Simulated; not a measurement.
## BS4N (built on the sites of a database entry of BPS4): from the cell to its phonons

Task: relax BS4N (built on the sites of a database entry of BPS4), then find its harmonic phonons.

Program: an electronic-structure code. Level of theory: DFT PBEsol, scalar-relativistic, plane waves, PAW. Results are calculated unless marked as measured.

The structure was built from a prototype and need not be the compound's stable phase.

## 1. Starting point

The structure is orthorhombic, space group I222 (No. 23). The conventional cell has a = 5.052 Å, b = 5.388 Å, c = 8.698 Å, α = 90.00°, β = 90.00°, γ = 90.00°. B has 4 S at 1.81 Å nearest. Nearest to N lie 4 S at 2.08 Å. Nearest to S lie 1 B at 1.81 Å. Farther neighbours and most contacts between anions are not listed.

## 2. Rough relaxation

A rough relaxation comes first, because large forces or stress need no tight tolerances yet.

Contents of input.yaml:

```yaml
crystal:
  lattice:
    - [-2.52583, 2.69422, 4.34924]
    - [2.52583, -2.69422, 4.34924]
    - [2.52583, 2.69422, -4.34924]
  atoms:
    - { symbol: B, position: [0.0, 0.5, 0.5] }
    - { symbol: "N", position: [0.0, 0.0, 0.0] }
    - { symbol: S, position: [0.915, 0.405, 0.09] }
    - { symbol: S, position: [0.315, 0.825, 0.91] }
    - { symbol: S, position: [0.685, 0.595, 0.51] }
    - { symbol: S, position: [0.085, 0.175, 0.49] }
kpoints:
  mp_grid: { grid: [6, 6, 6] }
hamiltonian:
  xc: pbesol
scf:
  occupations: { method: gaussian, width: 0.1 }
output:
  forces: true
  stress: true
  eigenvalues: true
relax:
  adjacent_minimum: "off"
  f_tol: 0.05
  max_steps: 80
  cell: { stress_tol: 0.5 }
```

Started as:

```console
$ dft run input.yaml --threads 8 --pin off --max-ram 14336MiB --backend cpu --events-out ev --progress --plain --runs-dir out
```

Numbers of over 12 decimals in the logs are rounded to 6 here.

The log of the run:

```text
The last accepted step is kept in <dir> (removed where the run ends without a failure and the disk answers)
Engine: dft, aarch64-unknown-linux-gnu
Pseudopotentials: kind: paw
Pseudopotential: B, paw, valence charge 3, recommended cutoff 420 eV (normal), B.paw
Pseudopotential: N, paw, valence charge 5, recommended cutoff 420 eV (normal), N.paw
[...]
- [2.506001, -2.821526, 3.827446]
    - [2.506001, 2.821526, -3.827446]
  atoms:
    - { symbol: B, position: [3.1718607774301743e-19, 0.5, 0.5] }
    - { symbol: N, position: [3.1718607774301743e-19, 3.028777748506064e-19, -4.435539908161408e-19] }
    - { symbol: S, position: [0.939856, 0.355852, 0.055887] }
    - { symbol: S, position: [0.299965, 0.883969, 0.944113] }
    - { symbol: S, position: [0.700035, 0.644148, 0.584005] }
    - { symbol: S, position: [0.060144, 0.116031, 0.415995] }
[key lines of the parts left out:]
SCF converged after 6 iterations
Free energy (F): -4068.831054 eV
Fermi energy:    4.911863 eV
P = ⅓ Tr σ = 0.0196 GPa (0.196 kbar)
```

Elapsed: 10 s, on 8 threads of Arm Neoverse V2, shared host; peak memory 0.53 GiB; 76 s of CPU time.

The steps of the relaxation:

```
step  energy less that of the first step (eV)  largest force component (eV/Å)  pressure (GPa)  volume (Å³)
   1                                   0.0000                          2.5419           -2.26       118.39
   2                                  -1.1833                          1.8937           -3.41       109.91
   3                                  -1.9697                          0.6895            4.33       104.80
   4                                  -2.0651                          0.2877           -1.22       107.88
   5                                  -2.0894                          0.1059           -0.39       108.12
   6                                  -2.0918                          0.0158            0.03       108.25
  7*                                  -2.0908                          0.0157            0.02       108.25
```

Relaxation steps marked * repeat the geometry before them on a plane-wave basis chosen anew for their cell, so energy and pressure can jump there.

Forces are held to the 4 operations that the run works with; a distortion that breaks them can't arise in this run.

```
conventional cell, symmetrised  before  after   change
                         a (Å)   5.052  5.012   -0.8 %
                         b (Å)   5.388  5.643   +4.7 %
                         c (Å)   8.698  7.655  -12.0 %
              volume (Å³/atom)   19.73  18.04   -8.6 %
```

The atoms that moved most (Å, as changes of fractional coordinates times the final cell):

```
atom      dx      dy      dz  length
  S4   0.271  -0.113   0.038   0.296
  S3  -0.271   0.113   0.038   0.296
  S5   0.271   0.113  -0.038   0.296
  S6  -0.271  -0.113  -0.038   0.296
```

Final coordinates:

```cif
data_structure
_symmetry_space_group_name_H-M 'P 1'
_symmetry_Int_Tables_number 1
_cell_length_a 5.3750
_cell_length_b 5.3750
_cell_length_c 5.3750
_cell_angle_alpha 124.420
_cell_angle_beta 116.672
_cell_angle_gamma 89.190
_cell_volume 108.25
loop_
_atom_site_label
_atom_site_type_symbol
_atom_site_fract_x
_atom_site_fract_y
_atom_site_fract_z
_atom_site_occupancy
B1 B 0.00000 0.50000 0.50000 1
N2 N 0.00000 0.00000 0.00000 1
S3 S 0.93986 0.35585 0.05589 1
S4 S 0.29996 0.88397 0.94411 1
S5 S 0.70004 0.64415 0.58400 1
S6 S 0.06014 0.11603 0.41600 1
```

Numbers from this step:

* pressure: 0.01963 GPa
* volume per atom: 18.04 Å³
* gap on the k-mesh: 0 eV

In this step the volume went from 19.73 to 18.04 Å³/atom.

## 3. Bringing the structure to rest

The cell and atoms are relaxed, since residual forces and stress would shift the frequencies.

Contents of input.yaml:

```yaml
crystal:
  lattice:
    - [-2.506000816, 2.8215257082, 3.8274460854]
    - [2.506000816, -2.8215257082, 3.8274460854]
    - [2.506000816, 2.8215257082, -3.8274460854]
  atoms:
    - { symbol: B, position: [0.0, 0.5, 0.5] }
    - { symbol: "N", position: [0.0, 0.0, 0.0] }
    - { symbol: S, position: [0.9398563048, 0.355851589, 0.0558870155] }
    - { symbol: S, position: [0.2999645735, 0.8839692893, 0.9441129845] }
    - { symbol: S, position: [0.7000354265, 0.644148411, 0.5840047158] }
    - { symbol: S, position: [0.0601436952, 0.1160307107, 0.4159952842] }
kpoints:
  mp_grid: { grid: [10, 10, 10] }
hamiltonian:
  xc: pbesol
scf:
  occupations: { method: gaussian, width: 0.1 }
output:
  forces: true
  stress: true
  eigenvalues: true
relax:
  adjacent_minimum: "off"
  f_tol: 0.005
  max_steps: 80
  cell: { stress_tol: 0.05 }
```

The log of the run:

```text
[...]
Crystal: 6 atoms, lattice volume = 108.252 Å³
Basis set: ecut = 420 eV, 2085 PW (Γ), exchange–correlation on 72×72×72 points (8 copies of the dense FFT grid, shifted against one another)
Bands: 22, of which v1, the nominal top of the filled ones, is band 16 counted from 1 (15 counted from 0)
Symmetry: 4 space group operations
[...]
cell:  # Å, volume = 108.5741 Å³
    - [-2.504041, 2.849811, 3.803722]
    - [2.504041, -2.849811, 3.803722]
    - [2.504041, 2.849811, -3.803722]
  atoms:
    - { symbol: B, position: [0, 0.5, 0.5] }
    - { symbol: N, position: [0, 0, 0] }
    - { symbol: S, position: [0.941621, 0.356405, 0.057202] }
    - { symbol: S, position: [0.299203, 0.884419, 0.942798] }
    - { symbol: S, position: [0.700797, 0.643595, 0.585216] }
    - { symbol: S, position: [0.058379, 0.115581, 0.414784] }
[key lines of the parts left out:]
SCF converged after 6 iterations
Free energy (F): -4068.831743 eV
Fermi energy:    4.871788 eV
P = ⅓ Tr σ = -0.0006 GPa (-0.006 kbar)
```

The job ended after 22 s (8 threads; peak memory 0.75 GiB; 2.8 min of CPU time).

The steps of the relaxation:

```
step  energy less that of the first step (eV)  largest force component (eV/Å)  pressure (GPa)  volume (Å³)
   1                                   0.0000                          0.0161            0.02       108.25
   2                                  -0.0002                          0.0045            0.02       108.48
   3                                  -0.0003                          0.0042            0.00       108.59
   4                                  -0.0004                          0.0029            0.00       108.57
  5*                                  -0.0007                          0.0029            0.00       108.57
```

Relaxation steps marked * repeat the geometry before them on a plane-wave basis chosen anew for their cell, so energy and pressure can jump there.

The run keeps the 4 symmetry operations that it works with, so distortions that break them were not tested.

```
conventional cell, symmetrised  before  after  change
                         a (Å)   5.012  5.008  -0.1 %
                         b (Å)   5.643  5.700  +1.0 %
                         c (Å)   7.655  7.607  -0.6 %
              volume (Å³/atom)   18.04  18.10  +0.3 %
```

The relaxed structure:

```
B N S
1.0
    -2.50404    2.84981    3.80372
     2.50404   -2.84981    3.80372
     2.50404    2.84981   -3.80372
B N S
1 1 4
Cartesian
  2.5040 0.0000 0.0000
  0.0000 0.0000 0.0000
  -1.3222 1.8308 4.7197
  3.8262 1.0190 0.9160
  1.3222 1.8308 2.8877
  1.1819 1.0190 -0.9160
```

Numbers from this step:

- pressure: -5.85e-4 GPa
- volume per atom: 18.10 Å³

In this step the volume went from 18.04 to 18.10 Å³/atom.

## 4. Tight relaxation

Phonons need a cell at rest on their own settings, so the relaxation is repeated with tight tolerances on forces and stress, using the mesh and the filling of the phonon run that follows.

Contents of input.yaml:

```yaml
crystal:
  lattice:
    - [-2.5040412121, 2.8498105107, 3.8037215215]
    - [2.5040412121, -2.8498105107, 3.8037215215]
    - [2.5040412121, 2.8498105107, -3.8037215215]
  atoms:
    - { symbol: B, position: [0.0, 0.5, 0.5] }
    - { symbol: "N", position: [0.0, 0.0, 0.0] }
    - { symbol: S, position: [0.9416210406, 0.3564053558, 0.0572024291] }
    - { symbol: S, position: [0.2992029267, 0.8844186115, 0.9427975709] }
    - { symbol: S, position: [0.7007970733, 0.6435946442, 0.5852156848] }
    - { symbol: S, position: [0.0583789594, 0.1155813885, 0.4147843152] }
kpoints:
  mp_grid: { grid: [12, 12, 12] }
hamiltonian:
  xc: pbesol
scf:
  occupations: { method: methfessel_paxton, width: 0.2 }
output:
  forces: true
  stress: true
  eigenvalues: true
relax:
  adjacent_minimum: "off"
  f_tol: 0.001
  max_steps: 60
  cell: { stress_tol: 0.01 }
```

The log of the run:

```text
[...]
Crystal: 6 atoms, lattice volume = 108.574 Å³
Basis set: ecut = 420 eV, 2089 PW (Γ), exchange–correlation on 72×72×72 points (8 copies of the dense FFT grid, shifted against one another)
Bands: 22, of which v1, the nominal top of the filled ones, is band 16 counted from 1 (15 counted from 0)
Symmetry: 4 space group operations
[...]
cell:  # Å, volume = 108.6355 Å³
    - [-2.504018, 2.854688, 3.799405]
    - [2.504018, -2.854688, 3.799405]
    - [2.504018, 2.854688, -3.799405]
  atoms:
    - { symbol: B, position: [0, 0.500000, 0.500000] }
    - { symbol: N, position: [0, 0, 0] }
    - { symbol: S, position: [0.941988, 0.356509, 0.057500] }
    - { symbol: S, position: [0.299008, 0.884487, 0.942500] }
    - { symbol: S, position: [0.700992, 0.643491, 0.585479] }
    - { symbol: S, position: [0.058012, 0.115513, 0.414521] }
[key lines of the parts left out:]
SCF converged after 6 iterations
Free energy (F): -4068.829680 eV
Fermi energy:    4.860486 eV
P = ⅓ Tr σ = 0.0036 GPa (0.036 kbar)
```

Elapsed: 30 s, on 8 threads; peak memory 0.94 GiB.

Relaxation path:

```
step  energy less that of the first step (eV)  largest force component (eV/Å)  pressure (GPa)  volume (Å³)
   1                                   0.0000                          0.0022           -0.01       108.57
   2                                   0.0000                          0.0012           -0.01       108.60
   3                                   0.0000                          0.0006            0.00       108.64
  4*                                   0.0000                          0.0006            0.00       108.64
```

Relaxation steps marked * repeat the geometry before them on a plane-wave basis chosen anew for their cell, so energy and pressure can jump there.

Forces are held to the 4 operations that the run works with; a distortion that breaks them can't arise in this run.

```
conventional cell, symmetrised  before  after  change
                         a (Å)   5.008  5.008  -0.0 %
                         b (Å)   5.700  5.709  +0.2 %
                         c (Å)   7.607  7.599  -0.1 %
              volume (Å³/atom)   18.10  18.11  +0.1 %
```

The relaxed structure:

```xyz
6
Lattice="-2.5040 2.8547 3.7994 2.5040 -2.8547 3.7994 2.5040 2.8547 -3.7994" Properties=species:S:1:pos:R:3 pbc="T T T"
B     2.5040    0.0000    0.0000
N     0.0000    0.0000    0.0000
S    -1.3221    1.8355    4.7150
S     3.8261    1.0192    0.9156
S     1.3221    1.8355    2.8838
S     1.1820    1.0192   -0.9156
```

Numbers from this step:

* pressure: 0.003610 GPa
* volume per atom: 18.11 Å³

The largest force component left is 0.60 meV/Å and the pressure is 0.004 GPa, within the tolerances set. The cell now holds 18.11 Å³/atom.

## 5. Zone-centre response

The zone centre is the only wavevector solved here; it holds the modes that light can see, as far as symmetry allows. No field response is asked, since the mesh shows no gap.

Contents of input.yaml:

```yaml
crystal:
  lattice:
    - [-2.5040183565, 2.8546877398, 3.7994045676]
    - [2.5040183565, -2.8546877398, 3.7994045676]
    - [2.5040183565, 2.8546877398, -3.7994045676]
  atoms:
    - { symbol: B, position: [0.0, 0.5, 0.5] }
    - { symbol: "N", position: [0.0, 0.0, 0.0] }
    - { symbol: S, position: [0.9419875458, 0.3565086278, 0.0575004069] }
    - { symbol: S, position: [0.2990082209, 0.8844871388, 0.9424995931] }
    - { symbol: S, position: [0.7009917791, 0.6434913722, 0.585478918] }
    - { symbol: S, position: [0.0580124542, 0.1155128612, 0.414521082] }
kpoints:
  mp_grid: { grid: [12, 12, 12] }
hamiltonian:
  xc: pbesol
scf:
  occupations: { method: methfessel_paxton, width: 0.2 }
output:
  eigenvalues: true
phonons:
  method: dfpt
```

The log of the run:

```text
[...]
Crystal: 6 atoms, lattice volume = 108.635 Å³
Basis set: ecut = 420 eV, 2097 PW (Γ), exchange–correlation on 72×72×72 points (8 copies of the dense FFT grid, shifted against one another)
Bands: 22, of which v1, the nominal top of the filled ones, is band 16 counted from 1 (15 counted from 0)
Symmetry: 4 space group operations
k-points: 868 of 1728 (irreducible under 1 space group operation, time reversal used)
[...]
SCF iter   1: F=—  HF=-4068.837901 eV  |F-HF|=—  |Δ(HF+E_count)|=         —  Δρ=5.83e-3  dr2=3.27e-2  ethr=1.77e-3  ⟨swp⟩=6.0  Hψ=101562  notcnv=0
[...]
SCF iter  11: F=-4068.829680 eV  HF=-4068.829680 eV  |F-HF|=7.28e-12  |Δ(HF+E_count)|=  1.22e-10  S|Δr|=    0.00e0  Δρ=5.81e-8  dr2=5.57e-12  ethr=1.00e-12  ⟨swp⟩=10.1  Hψ=119981  notcnv=0
SCF 1 converged in 11 iterations: F = -4068.829680 eV  dr2 = 5.57e-12
[...]
DFPT response loops at Γ: preconditioner auto → Kerker (q_TF=auto, 2.225 Å⁻¹) (partly filled bands, converged f_vac=0.010); β = 1.00, the filter's whole step (`scf.mixing.beta` (0.50) is not read by the response loops under this deck's `scf.mixing.preconditioner`; to damp them name `kerker` or `kerker_dos`, under which they read `scf.mixing.beta`, and type it under 1.00, their step now; both keys bind the ground state too); Broyden in place of MSR1
SCF converged after 11 iterations
[...]
Free energy (F): -4068.829680 eV
[...]
Internal energy: -4068.832061 eV  (E = F + TS)
E sigma→0 (E₀):  -4068.830275 eV
Entropy (-TS):   0.002381 eV (0.397 meV/atom)
Fermi energy:    4.860486 eV
[...]
--- Band table (eV; the first three rows and the last of 868) ---
  k-point 0: bands = [... 12 lower, 2.8061, 3.9166, 4.0332, 4.6292, 6.8602, 6.9630, 8.1147, 8.1506, ... 2 higher]
  k-point 1: bands = [... 12 lower, 2.8405, 3.8709, 3.9510, 4.5185, 6.8628, 7.0128, 8.0936, 8.1581, ... 2 higher]
  k-point 2: bands = [... 12 lower, 2.9279, 3.7378, 3.8129, 4.2281, 6.7767, 7.1432, 8.0075, 8.2396, ... 2 higher]
  k-point 867: bands = [... 12 lower, 1.9279, 2.3530, 2.9076, 4.7964, 4.8826, 6.5869, 8.2314, 9.0956, ... 2 higher]
--- Phonons (Γ-DFPT): 9 representative perturbations + reference, on 868 of 1728 k-points (Σ response iterations 27) ---
  k mesh reduced under 1 symmetry operation, with k and −k counted as one. Each operation leaves every solved perturbation unchanged. A smaller set is not used because it would not reduce the number of displacements times k-points to solve
  ASR residual: 1.113e-5 → 0.000e0 eV/Å²; symmetrization residual: 1.485e-6 eV/Å²
  ASR residual per site (eV/Å²): 5.61e-6 1.11e-5 1.10e-5 1.10e-5 1.10e-5 1.10e-5
  Γ frequencies (cm⁻¹): 0.00 0.00 0.00 73.52 150.04 182.61 193.60 248.26 251.03 388.37 389.44 444.01 571.58 586.11 595.80 670.66 672.94 840.94
  non-analytic LO–TO correction: not included (Born effective charges unavailable; polar crystals: no LO–TO splitting at Γ)
```

It took 3.6 min on 8 threads; peak memory 6.6 GiB; 26 min of CPU time.

Reading the cycles: dr2 is the Hartree energy of the density residual (eV), the measure of convergence; HF is the Harris–Foulkes estimate of the energy, which meets the free energy F at convergence.

This step gave:

- sum-rule residual before enforcement: 1.11e-5 eV/Å²
- point group: 222
- highest optical mode at the zone centre (no LO-TO term): 840.9 cm⁻¹
- lowest optical zone-centre mode: 73.52 cm⁻¹

(Part 1 of 2 ends here.)

[Logs are printed without paths, hosts, clocks, repeated set-up lines and the standing remarks that a program may print on its own settings, such as how far it seeks lower states.]

[Hosts, paths, dates, database ids (printed as entryN), source tags and the programs' standing remarks are cut or masked in the printed files.]
